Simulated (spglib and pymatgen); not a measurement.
A powder of WSeS is trigonal.

Simulated powder pattern, Ag Kα, λ = 0.560885 Å (kinematic, ideal powder, no thermal factors, no anomalous dispersion; the 18 strongest lines at most, above 1 %, up to 2θ = 30°):

| 2θ (°) | I/Imax (%) |
|---|---|
| 2.61 | 29 |
| 4.36 | 100 |
| 5.23 | 25 |
| 11.42 | 22 |
| 11.55 | 12 |
| 11.72 | 16 |
| 12.23 | 15 |
| 12.57 | 9.7 |
| 13.39 | 66 |
| 14.39 | 11 |
| 16.12 | 40 |
| 16.75 | 14 |
| 19.85 | 20 |
| 20.33 | 15 |
| 24.02 | 13 |
| 24.36 | 7.2 |
| 25.68 | 10 |
| 27.17 | 13 |

**Question.** Assign Miller indices and find the cell.

**Answer.** Centring P, a = 3.254 Å, b = 3.254 Å, c = 36.894 Å, α = 90.00°, β = 90.00°, γ = 120.00°. Lines: 2.61° (0003), 4.36° (0005), 5.23° (0006), 11.42° (1 0 -1 0), 11.55° (0 1 -1 2)+(1 0 -1 2), 11.72° (1 0 -1 3)+(0 1 -1 3), 12.23° (1 0 -1 5)+(0 1 -1 5), 12.57° (0 1 -1 6)+(1 0 -1 6), 13.39° (1 0 -1 8)+(0 1 -1 8), 14.39° (1 0 -1 10)+(0 1 -1 10), 16.12° (0 1 -1 13)+(1 0 -1 13), 16.75° (1 0 -1 14)+(0 1 -1 14), 19.85° (1 1 -2 0), 20.33° (1 1 -2 5), 24.02° (0 2 -2 8)+(2 0 -2 8), 24.36° (1 1 -2 16), 25.68° (2 0 -2 13)+(0 2 -2 13), 27.17° (1 1 -2 21)+(0 1 -1 28). The structure behind the pattern has space group P-3m1 (No. 164); the lines alone need not fix it.

The structure is the DFT-relaxed one (GGA, GGA+U or r2SCAN) of Materials Project entry mp-1028663. Worked out with spglib and pymatgen to 0.01 Å.
